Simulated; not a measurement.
A relaxation of the atoms of AlSb (R3m, 2 atoms in the cell) with the program.

Level of theory: PBE (plane waves, PAW).

The change in words: one atom moved by 0.15 angstrom; relax: default → atoms; relax.f_tol: default → 0.005 eV/Å. Reference geometry:
```yaml
crystal:
  lattice:
    - [0.00000, 3.06079, 3.06079]
    - [3.06079, 0.00000, 3.06079]
    - [3.06079, 3.06079, 0.00000]
  atoms:
    - { symbol: Al, position: [0.00000, 0.00000, 0.00000] }
    - { symbol: Sb, position: [0.25000, 0.25000, 0.25000] }
```

Reference input (self-consistent single point, DFT, PBE, plane waves, default PAW files): basis.ecutwfc = 420 eV; kpoints.mp_grid.grid = 7 7 7; hamiltonian.xc = pbe; hamiltonian.pseudopotentials = {kind: paw} (the program's default PAW files); scf.occupations.method = fermi_dirac; scf.occupations.width = 0.01 eV. This run's input differs from it in these lines:

```diff
@@ -7,3 +7,3 @@
   atoms:
-    - { symbol: Al, position: [0.00000000, 0.00000000, 0.00000000] }
+    - { symbol: Al, position: [0.01414700, 0.01414700, 0.01414700] }
     - { symbol: Sb, position: [0.25000000, 0.25000000, 0.25000000] }
@@ -18,2 +18,4 @@
   occupations: { method: fermi_dirac, width: 0.01 }
+relax:
+  f_tol: 0.005
 output:
```

The program printed (abridged):

```
   [... SCF lines of the steps left out ...]
relax step   1: F+E_penalty+E_count = -7022.19893970 eV  Δ(F+E_penalty+E_count) = +0.000e0 eV  max|allowed force component| = 9.022e-1 eV/Å  Δτ_max = 0.0000 Å  (6 SCF iters, dr2 threshold 6.25e-7 eV, accepted)
relax step   2: F+E_penalty+E_count = -7022.29361797 eV  Δ(F+E_penalty+E_count) = -9.468e-2 eV  max|allowed force component| = 2.693e-1 eV/Å  Δτ_max = 0.1055 Å  (4 SCF iters, dr2 threshold 5.09e-5 eV, accepted)
relax step   3: F+E_penalty+E_count = -7022.30829059 eV  Δ(F+E_penalty+E_count) = -1.467e-2 eV  max|allowed force component| = 2.079e-3 eV/Å  Δτ_max = 0.0303 Å  (4 SCF iters, dr2 threshold 4.53e-6 eV, accepted)
relax step   4: F+E_penalty+E_count = -7022.30829059 eV  Δ(F+E_penalty+E_count) = -5.483e-9 eV  max|allowed force component| = 2.108e-3 eV/Å  Δτ_max = 0.0000 Å  (2 SCF iters, accepted)
the relaxation is at rest under the 6 symmetry operations that the run kept from its start: a minimum is not shown …
Stability not checked: this state was not tested for a lower state beside it, because too few of the mixer's solves of this state at the end of the SCF gave a …
Free energy (F): -7022.308291 eV
Internal energy: -7022.308291 eV  (E = F + TS)
E sigma→0 (E₀):  -7022.308291 eV
Fermi energy:    6.916617 eV
--- Forces (eV/Å), atoms counted from 1 ---
  atom   1  Al     0.00209762     0.00209762     0.00209762
  atom   2  Sb    -0.00211811    -0.00211811    -0.00211811
   [... lines left out ...]
--- Relaxed structure (4 steps of the walk, 4 accepted, 0 SCFs on fresh bases) ---
  F+E_penalty+E_count = -7022.30829059 eV   max|allowed force component| = 2.108e-3 eV/Å
  atoms:
    - { symbol: Al, position: [0.007052676513236885, 0.00705267651323688, 0.007052676513236886] }
    - { symbol: Sb, position: [0.2570943234867631, 0.2570943234867631, 0.2570943234867631] }
```

The run converged. 

Summary of the result:
- Free energy E − TS (on the zero of these files) = -7022.3083 eV
- Top of the valence band (on the code's own zero) = 6.32 eV
- Gap on the k-point mesh = 1.20 eV
- Pressure = 2.77 GPa
- Largest force (vector length) = 0.004 eV/Å
- Relaxation steps = 4

The starting cell has typed, rounded lattice constants, without a prior relaxation at this level. Its lattice was rescaled by up to half a per cent. For this run, on top of that: one atom moved by 0.15 angstrom. Spin-orbit coupling is off. The relaxation keeps the symmetry of its start, so its end need not be a minimum. The program's pressure includes its estimate of the finite-basis (Pulay) stress.

Keys are those of the program.
